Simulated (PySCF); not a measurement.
Gas-phase reaction: 3 ethylsilane → 2 CH3SiH2 + CH3SiH3 + C3H8

Method: PySCF energies plus ideal-gas RRHO corrections (1 bar). † marks an energy on the PBE0/def2-TZVP geometry and frequencies; other levels use their own. MP2 and CCSD(T) freeze the core. 6-31G* has spherical d functions here. Open shells (unrestricted): CH3SiH2 (multiplicity 2); the rest are closed-shell singlets. B3LYP is the form with VWN-RPA correlation. CH3SiH2: computed as isolated molecules; such fragments, hydroxides, amides, oligomers or adducts are transient or little studied in the gas. MP2 isn't extrapolated to the basis-set limit. CCSD(T) isn't extrapolated to the basis-set limit.

```json
[
 {"level": "B3LYP/6-31G*", "ΔH°(298 K), kJ": "___"},
 {"level": "BLYP/def2-TZVP†", "ΔH°(298 K), kJ": "219"},
 {"level": "CCSD(T)/def2-SVP†", "ΔH°(298 K), kJ": "251"},
 {"level": "CCSD(T)/def2-TZVPP†", "ΔH°(298 K), kJ": "254"},
 {"level": "HF/6-31G*", "ΔH°(298 K), kJ": "179"},
 {"level": "HF/def2-TZVP†", "ΔH°(298 K), kJ": "___"},
 {"level": "MP2/def2-SVP†", "ΔH°(298 K), kJ": "___"},
 {"level": "MP2/def2-TZVPP†", "ΔH°(298 K), kJ": "257"},
 {"level": "PBE0/def2-SVP†", "ΔH°(298 K), kJ": "241"},
 {"level": "r2SCAN/def2-TZVP†", "ΔH°(298 K), kJ": "___"},
 {"level": "ωB97M-V/def2-TZVP†", "ΔH°(298 K), kJ": "270"}
]
```

### Question
Some entries are withheld; supply them.

### Answer

- B3LYP/6-31G*, ΔH°(298 K), kJ: 233
- HF/def2-TZVP†, ΔH°(298 K), kJ: 174
- MP2/def2-SVP†, ΔH°(298 K), kJ: 252
- r2SCAN/def2-TZVP†, ΔH°(298 K), kJ: 225
